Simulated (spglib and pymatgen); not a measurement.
Space group R-3m, hexagonal axes (No. 166); a = b = 6.262 Å, c = 21.609 Å, α = β = 90.00°, γ = 120.00°

```csv
atom,site,symmetry,x,y,z
K,3b,-3m,0.0000,0.0000,0.5000
K,6c,3m,0.0000,0.0000,0.0799
Sb,6c,3m,0.0000,0.0000,0.2418
Au,9e,.2/m,0.0000,0.5000,0.0000
```

Problem. Compute the powder pattern for Cu Kα radiation (λ = 1.54184 Å).

Solution. Simulated powder pattern, Cu Kα, λ = 1.54184 Å (kinematic, ideal powder, no thermal factors, no anomalous dispersion; the 30 strongest lines at most, above 1 %, up to 2θ = 90°):

```json
[
 {"2θ (°)": "12.29", "I/Imax (%)": "100", "hkl": "(0003)"},
 {"2θ (°)": "16.85", "I/Imax (%)": "13", "hkl": "(1 0 -1 1)"},
 {"2θ (°)": "18.30", "I/Imax (%)": "59", "hkl": "(0 1 -1 2)"},
 {"2θ (°)": "24.72", "I/Imax (%)": "8.0", "hkl": "(0006)"},
 {"2θ (°)": "26.37", "I/Imax (%)": "12", "hkl": "(0 1 -1 5)"},
 {"2θ (°)": "31.15", "I/Imax (%)": "20", "hkl": "(1 1 -2 3)"},
 {"2θ (°)": "33.30", "I/Imax (%)": "45", "hkl": "(0 2 -2 1)"},
 {"2θ (°)": "33.40", "I/Imax (%)": "18", "hkl": "(1 0 -1 7)"},
 {"2θ (°)": "34.09", "I/Imax (%)": "20", "hkl": "(2 0 -2 2)"},
 {"2θ (°)": "37.10", "I/Imax (%)": "59", "hkl": "(0 2 -2 4)"},
 {"2θ (°)": "37.46", "I/Imax (%)": "11", "hkl": "(0009)"},
 {"2θ (°)": "38.08", "I/Imax (%)": "34", "hkl": "(1 1 -2 6)"},
 {"2θ (°)": "39.22", "I/Imax (%)": "22", "hkl": "(2 0 -2 5)"},
 {"2θ (°)": "44.47", "I/Imax (%)": "8.1", "hkl": "(0 2 -2 7)"},
 {"2θ (°)": "45.01", "I/Imax (%)": "12", "hkl": "(1 2 -3 2)"},
 {"2θ (°)": "45.17", "I/Imax (%)": "5.8", "hkl": "(1 0 -1 10)"},
 {"2θ (°)": "47.51", "I/Imax (%)": "27", "hkl": "(2 0 -2 8)"},
 {"2θ (°)": "50.70", "I/Imax (%)": "9.4", "hkl": "(0 0 0 12)"},
 {"2θ (°)": "53.67", "I/Imax (%)": "8.8", "hkl": "(2 1 -3 7)"},
 {"2θ (°)": "54.28", "I/Imax (%)": "5.7", "hkl": "(0 2 -2 10)"},
 {"2θ (°)": "57.00", "I/Imax (%)": "10", "hkl": "(3 0 -3 6)+(0 3 -3 6)"},
 {"2θ (°)": "59.00", "I/Imax (%)": "20", "hkl": "(2 2 -4 0)"},
 {"2θ (°)": "60.52", "I/Imax (%)": "11", "hkl": "(2 2 -4 3)"},
 {"2θ (°)": "65.91", "I/Imax (%)": "9.6", "hkl": "(0 2 -2 13)"},
 {"2θ (°)": "71.78", "I/Imax (%)": "8.7", "hkl": "(4 0 -4 4)"},
 {"2θ (°)": "72.01", "I/Imax (%)": "11", "hkl": "(2 2 -4 9)"},
 {"2θ (°)": "79.02", "I/Imax (%)": "6.2", "hkl": "(0 4 -4 8)"},
 {"2θ (°)": "79.24", "I/Imax (%)": "5.9", "hkl": "(0 2 -2 16)"},
 {"2θ (°)": "81.46", "I/Imax (%)": "14", "hkl": "(2 2 -4 12)"},
 {"2θ (°)": "86.58", "I/Imax (%)": "6.5", "hkl": "(4 1 -5 6)+(1 4 -5 6)"}
]
```

The structure is the DFT-relaxed one (GGA, GGA+U or r2SCAN) of Materials Project entry mp-9273. Analysis: spglib and pymatgen, 0.01 Å.
